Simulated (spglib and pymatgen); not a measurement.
Space group Cmcm (No. 63); a = 7.1915 Å, b = 17.9494 Å, c = 8.7238 Å, α = β = γ = 90.00°

```csv
atom,site,symmetry,x,y,z
Cs,4c,m2m,0.0000,0.5282,0.2500
Cs,4c,m2m,0.0000,0.2410,0.2500
Ir,4c,m2m,0.0000,0.1097,0.7500
Cl,4c,m2m,0.0000,0.2441,0.7500
Cl,16h,1,0.2666,0.3852,0.0578
O,4c,m2m,0.0000,0.0090,0.7500
```

Question: How many optical modes are there at Γ, of which symmetry, and which show in IR and Raman spectra?

Answer: Point group mmm, 18 atoms in the primitive cell, 54 modes. Γ = 8Ag + 8B1g + 3B2g + 8B3g + 3Au + 8B1u + 8B2u + 8B3u. Acoustic: B1u + B2u + B3u. IR active: 7B1u + 7B2u + 7B3u. Raman active: 8Ag + 8B1g + 3B2g + 8B3g. Silent: 3Au. (Labels as in phonopy's character tables, standard setting.)

The structure is the DFT-relaxed one (GGA, GGA+U or r2SCAN) of Materials Project entry mp-1189428. (spglib and pymatgen; tolerance 0.01 Å.)
